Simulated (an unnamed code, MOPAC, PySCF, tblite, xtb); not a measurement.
Potential energy surface of H2N (cation, charge +1), triplet: map of symmetric stretch and bend. Scanned: N-H bond length and H-N-H angle.

- GFN2-xTB, 300 K electronic temperature (tblite)
- UHF/def2-SVP (PySCF)
- FCI/cc-pVDZ = full CI/cc-pVDZ, frozen core (unnamed code)
- UHF/cc-pVDZ (unnamed code)
- MP2/cc-pVDZ = MP2 on UHF/cc-pVDZ, frozen core in the unnamed code
- CCSD/cc-pVDZ = CCSD on UHF/cc-pVDZ, frozen core run with the unnamed code
- CCSD(T)/cc-pVDZ = CCSD(T) on UHF/cc-pVDZ, frozen core (unnamed code)
- CASSCF(6,6)/cc-pVDZ (unnamed code)
- MRCISD+Q/cc-pVDZ = FIC MRCISD+Q on CASSCF(6,6)/cc-pVDZ, frozen core in the unnamed code
- NEVPT2/cc-pVDZ = SC NEVPT2 on CASSCF(6,6)/cc-pVDZ, frozen core run with the unnamed code
- NEVPT4(SD)/cc-pVDZ = FIC NEVPT4(SD) on CASSCF(6,6)/cc-pVDZ, frozen core in the unnamed code
- CCSDT/cc-pVDZ = unnamed code with CCSDT on UHF/cc-pVDZ, frozen core
- CCSDT(Q)/cc-pVDZ = CCSDT(Q) on UHF/cc-pVDZ, frozen core (unnamed code)
- UKS-PBE0/cc-pVDZ = unrestricted PBE0/cc-pVDZ in the unnamed code
- UKS-CAM-B3LYP/cc-pVDZ = unnamed code with unrestricted CAM-B3LYP/cc-pVDZ
- UKS-PBE/cc-pVDZ = unrestricted PBE/cc-pVDZ run with the unnamed code
- PM7, unrestricted, heats of formation (MOPAC)
- PM6, unrestricted, heats of formation (MOPAC)
- GFN1-xTB (xtb)
- UKS-B3LYP/6-31G* = unrestricted B3LYP/6-31G*, spherical d run with PySCF
- UHF/LANL2DZ = PySCF 2.14.0 with unrestricted Hartree-Fock/LANL2DZ
- UMP2/6-31G* = unrestricted MP2 (frozen core)/6-31G*, spherical d (PySCF)
- UKS-B3LYP/6-311+G** = PySCF 2.14.0 with unrestricted B3LYP/6-311+G**, spherical d

Energies in kcal/mol at chosen points (x: N-H bond length (Å); y: H-N-H angle (°)), relative to x = 1.03, y = 158.09:

| method | (0.97, 99.39) | (1.39, 180) | (0.88, 70) | (0.97, 120.03) | (1.07, 180) | (1.18, 77.85) | (1.23, 150.23) |
|---|---|---|---|---|---|---|---|
| GFN2-xTB | 23.0 | 43.6 | 82.3 | 11.5 | 0.3 | 37.6 | 17.9 |
| UHF | 29.1 | 64.3 | 116.7 | 10.9 | 2.2 | 70.4 | 26.5 |
| FCI/cc-pVDZ | 30.8 | 54.9 | 121.3 | 13.0 | 1.0 | 61.5 | 20.5 |
| UHF/cc-pVDZ | 29.4 | 63.6 | 118.3 | 10.9 | 2.3 | 70.6 | 26.2 |
| MP2/cc-pVDZ | 29.9 | 58.4 | 119.6 | 12.1 | 1.6 | 63.3 | 22.2 |
| CCSD/cc-pVDZ | 30.8 | 55.8 | 121.2 | 12.9 | 1.1 | 62.3 | 21.0 |
| CCSD(T)/cc-pVDZ | 30.8 | 55.2 | 121.2 | 12.9 | 1.1 | 61.7 | 20.7 |
| CASSCF(6,6)/cc-pVDZ | 29.5 | 53.7 | 119.1 | 12.3 | 1.0 | 59.4 | 19.8 |
| MRCISD+Q/cc-pVDZ | 30.9 | 55.2 | 121.2 | 13.0 | 1.1 | 61.8 | 20.7 |
| NEVPT2/cc-pVDZ | 31.2 | 54.5 | 121.6 | 13.2 | 0.9 | 61.8 | 20.4 |
| NEVPT4(SD)/cc-pVDZ | 30.9 | 55.1 | 121.2 | 13.0 | 1.0 | 61.8 | 20.6 |
| CCSDT/cc-pVDZ | 30.8 | 55.0 | 121.3 | 13.0 | 1.1 | 61.6 | 20.6 |
| CCSDT(Q)/cc-pVDZ | 30.8 | 54.9 | 121.3 | 13.0 | 1.0 | 61.6 | 20.5 |
| UKS-PBE0/cc-pVDZ | 31.1 | 55.1 | 119.5 | 13.3 | 1.0 | 62.7 | 20.9 |
| UKS-CAM-B3LYP/cc-pVDZ | 32.2 | 53.3 | 121.6 | 14.2 | 0.6 | 62.3 | 19.8 |
| UKS-PBE/cc-pVDZ | 31.9 | 49.4 | 120.7 | 14.5 | 0.3 | 58.7 | 17.6 |
| PM7 | 34.6 | 51.7 | 145.9 | 13.1 | 1.7 | 99.6 | 24.4 |
| PM6 | 25.8 | 51.1 | 154.6 | 8.6 | 2.0 | 103.0 | 22.3 |
| GFN1-xTB | 21.3 | 54.5 | 86.9 | 9.2 | 1.6 | 48.2 | 21.6 |
| UKS-B3LYP/6-31G* | 31.2 | 55.3 | 119.9 | 12.7 | 1.4 | 65.3 | 21.8 |
| UHF/LANL2DZ | 31.6 | 63.4 | 123.8 | 11.5 | 2.1 | 76.8 | 28.1 |
| UMP2/6-31G* | 30.3 | 59.2 | 120.2 | 11.6 | 1.9 | 67.6 | 23.9 |
| UKS-B3LYP/6-311+G** | 30.9 | 55.3 | 117.9 | 12.8 | 1.3 | 63.8 | 21.7 |
